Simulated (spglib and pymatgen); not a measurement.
KPPbS₄ in Pnma

Space group Pnma (No. 62); a = 17.1137 Å, b = 6.7081 Å, c = 6.5685 Å, α = 90.00°, β = 90.00°, γ = 90.00°

```
atom  site  symmetry       x       y       z
----  ----  --------  ------  ------  ------
K       4c       .m.  0.2090  0.7500  0.0009
P       4c       .m.  0.0989  0.2500  0.2181
Pb      4c       .m.  0.0202  0.2500  0.7140
S       4c       .m.  0.4808  0.2500  0.3474
S       4c       .m.  0.1644  0.2500  0.9584
S       8d         1  0.1234  0.0050  0.3928
```

**Question.** Generate every atomic position in the conventional cell.

**Answer.** 28 atoms, in fractional coordinates:

```tsv
atom	x	y	z
K	0.2090	0.7500	0.0009
K	0.2910	0.2500	0.5009
K	0.7090	0.7500	0.4991
K	0.7910	0.2500	0.9991
P	0.0989	0.2500	0.2181
P	0.4011	0.7500	0.7181
P	0.5989	0.2500	0.2819
P	0.9011	0.7500	0.7819
Pb	0.0202	0.2500	0.7140
Pb	0.4798	0.7500	0.2140
Pb	0.5202	0.2500	0.7860
Pb	0.9798	0.7500	0.2860
S	0.0192	0.7500	0.8474
S	0.4808	0.2500	0.3474
S	0.5192	0.7500	0.6526
S	0.9808	0.2500	0.1526
S	0.1644	0.2500	0.9583
S	0.3356	0.7500	0.4583
S	0.6644	0.2500	0.5417
S	0.8356	0.7500	0.0417
S	0.1234	0.0050	0.3928
S	0.1234	0.4950	0.3928
S	0.3766	0.5050	0.8928
S	0.3766	0.9950	0.8928
S	0.6234	0.0050	0.1072
S	0.6234	0.4950	0.1072
S	0.8766	0.5050	0.6072
S	0.8766	0.9950	0.6072
```

Structure: Materials Project mp-638150, relaxed with DFT. By spglib and pymatgen, symprec 0.01 Å.
